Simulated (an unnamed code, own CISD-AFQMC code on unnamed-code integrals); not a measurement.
HAlFO, SMILES `[OH][Al-][F]` (lower singlet; H–O–Al–F torsion 0°) (charge -1, multiplicity 1). This singlet lies 1.84 eV below the relaxed triplet at the level composite: frozen-core CCSD(T) with HF/aug-cc-pVQZ and the correlation energy extrapolated as X^-3 from aug-cc-pVTZ and aug-cc-pVQZ, plus phaseless AFQMC minus CCSD(T) in aug-cc-pVDZ // PBE0-D3(BJ)/def2-TZVPD (unnamed code), with a statistical error of ±0.02 eV.

Z-matrix (Å, degrees):
```
O
H 1 0.9630
Al 1 1.7794 2 111.62
F 3 1.7398 1 100.63 2 0.00
```
Charge -1, spin multiplicity 1.

Frozen-core energies in aug-cc-pVDZ from the unnamed code at a geometry from PBE0-D3(BJ)/def2-TZVPD; the HF reference has <S^2> = 0.00 (restricted, and unstable towards unrestricted orbitals) and the T1 diagnostic is 0.019.

```
level  energy (Ha)
-----  -----------
HF      -416.95724
MP2     -417.44593
CCSD    -417.45832
```

**Question.** Estimate the energies of CCSD(T), CCSDT, phaseless AFQMC, CISD trial (own CISD-AFQMC code on the unnamed code integrals; ±0.40 mHa) and CCSDT(Q), and give each level's difference from CCSDT(Q).

**Answer.** 
| level | energy (Ha) | difference from CCSDT(Q) (mHa) |
|---|---|---|
| MP2 | -417.44593 | 28.47 |
| CCSD | -417.45832 | 16.08 |
| CCSD(T) | -417.47253 | 1.87 |
| CCSDT | -417.47317 | 1.23 |
| phaseless AFQMC, CISD trial (own CISD-AFQMC code on the unnamed code integrals; ±0.40 mHa) | -417.47395 | 0.46 |
| CCSDT(Q) | -417.47440 | 0.00 |
